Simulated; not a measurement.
## Se on Ni(111): change of the work function: cost of one run

Plane-wave DFT, PBE, built-in PAW. The cell holds 17 atoms.

Input file input.yaml:

```yaml
crystal:
  lattice:
    - [4.9780317395, 0.0, 0.0]
    - [2.4890158698, 4.3111019473, 0.0]
    - [0.0, 0.0, 26.1247895049]
  atoms:
    - { symbol: Ni, position: [0.0, 0.0, 0.3445003834], spin: 0.7 }
    - { symbol: Ni, position: [0.1666666667, 0.1666666667, 0.4222913622], spin: 0.72 }
    - { symbol: Ni, position: [0.3333333333, 0.3333333333, 0.4998236913], spin: 0.72 }
[... 8 atom lines left out ...]
    - { symbol: Ni, position: [0.5, 0.0, 0.5765775866], spin: 0.7 }
    - { symbol: Ni, position: [0.5, 0.5, 0.3445003834], spin: 0.7 }
    - { symbol: Ni, position: [0.6666666667, 0.6666666667, 0.4222913622], spin: 0.72 }
    - { symbol: Ni, position: [0.8333333333, 0.8333333333, 0.4998236913], spin: 0.72 }
    - { symbol: Ni, position: [0.5, 0.5, 0.5765775866], spin: 0.7 }
    - { symbol: Se, position: [0.1666666667, 0.1666666667, 0.6554996166] }
magnetization:
  spin_polarized: true
kpoints:
  mp_grid: { grid: [6, 6, 1] }
hamiltonian:
  xc: pbe
scf:
  occupations: { method: fermi_dirac, width: 0.1 }
  convergence: { dr2_threshold: 1.0e-08 }
efield:
  axis: 3
  dipole_correction: true
  ramp_position: 0.97
  ramp_width: 0.06
relax:
  f_tol: 0.02
  max_steps: 60
  constraints: [{ sites: [0, 1, 4, 5, 8, 9, 12, 13] }]
output:
  dos: { projected: true, e_range: [-8, 4] }
  write_potential: true
  write_density: true
  volumetric_format: npy
  elf: true
```

Run with:

```bash
dft run input.yaml --threads 4 --pin off --max-ram 6144MiB --backend cpu --events-out ev --progress --plain --runs-dir out
```

The cutoff in use is 420 eV. For reference, a run of the same kind (5 atoms, 19 k-points, 55 bands, 2,625 plane waves and two spins; 47 SCF cycles) took 11 s and 0.68 GiB on the same hardware.

**Question.** How long does this run take on 4 threads of AMD EPYC 9R45 (Zen 5), shared host, and how much memory does it need?

A cutoff of 420 eV is a sphere of radius 10.5 Å⁻¹, so a cell of 561 Å³ holds about V·G³/6π² = 10,957 plane waves. Symmetry cuts the 6×6×1 mesh from 36 to 7 points. The run has 7 k-points, 190 bands, 10,941 plane waves and two spins. Taking the work of a cycle as k-points × spins × bands × plane waves, that is 5.3 times the reference, or 59 s at the reference's 47 cycles. The run needed 74 SCF cycles over 5 ionic steps, which makes it about 93 s. One copy of the wavefunctions takes 0.43 GiB at 16 bytes a coefficient, against 0.082 GiB in the reference; grids, projectors and work arrays come on top. Measured: about 1.7 min, with a peak of 3.2 GiB. The estimate holds within 25 %.

[Logs are printed without paths, hosts, clocks, repeated set-up lines and the standing remarks that a program may print on its own settings, such as how far it seeks lower states.]

[Hosts, paths, dates, database ids (printed as entryN), source tags and the programs' standing remarks are cut or masked in the printed files.]

[Maps of the electrostatic potential energy from the program leave out the sawtooth potential of an applied field or a dipole correction, so their vacuum need not be flat; planar profiles and work functions include it.]
